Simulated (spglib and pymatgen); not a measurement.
Total pair distribution g(r) of the ideal crystal, all pairs weighted alike, broadened by a Gaussian of σ = 0.08 Å:

```
r (Å) | g(r)
      1.7 |  0.00
      1.8 | # 0.06
      1.9 | ####### 0.72
      2.0 | ################## 1.87
      2.1 | ########### 1.11
      2.2 | ######### 0.91
      2.3 | ############## 1.44
      2.4 | ##### 0.55
      2.5 |  0.04
      2.6 |  0.02
      2.7 | ### 0.34
      2.8 | ############### 1.59
      2.9 | ##################### 2.13
      3.0 | ############################## 3.08
      3.1 | ############################# 2.98
      3.2 | ################## 1.82
      3.3 | ########### 1.12
      3.4 | ## 0.20
      3.5 |  0.03
      3.6 | #### 0.39
      3.7 | ############# 1.36
      3.8 | ########## 1.01
      3.9 | ## 0.22
      4.0 | ## 0.22
      4.1 | ## 0.21
      4.2 | ###### 0.63
      4.3 | ################ 1.62
      4.4 | ######### 0.92
      4.5 | ## 0.22
      4.6 | #### 0.38
      4.7 | ############ 1.20
      4.8 | ################### 1.94
      4.9 | ############### 1.53
      5.0 | ###### 0.58
      5.1 | ########## 1.01
      5.2 | ####################### 2.40
      5.3 | ############################# 2.96
      5.4 | ################# 1.80
      5.5 | ##### 0.47
      5.6 |  0.04
      5.7 |  0.00
      5.8 |  0.00
      5.9 | # 0.10
      6.0 | ########## 1.01
```

**Question.** Pick the candidate that matches the pair distribution.
A. Ba2SmSbO6, Fm-3m (No. 225), a = b = c = 8.6233 Å, α = β = γ = 90.00°
B. Ba2LuSbO6, Fm-3m (No. 225), a = b = c = 8.4270 Å, α = β = γ = 90.00°
C. Ba8Sb4H2O, I4/mmm (No. 139), a = b = 5.2627 Å, c = 37.9493 Å, α = β = γ = 90.00°

**Answer.** A, Ba2SmSbO6, Fm-3m (No. 225), a = b = c = 8.6233 Å, α = β = γ = 90.00°

Other candidates: Ba2LuSbO6, DFT-relaxed, Materials Project mp-1078185; Ba8Sb4H2O, DFT-relaxed, Materials Project mp-1104424.

Structure: Materials Project mp-6037, relaxed with DFT. By spglib and pymatgen, symprec 0.01 Å.
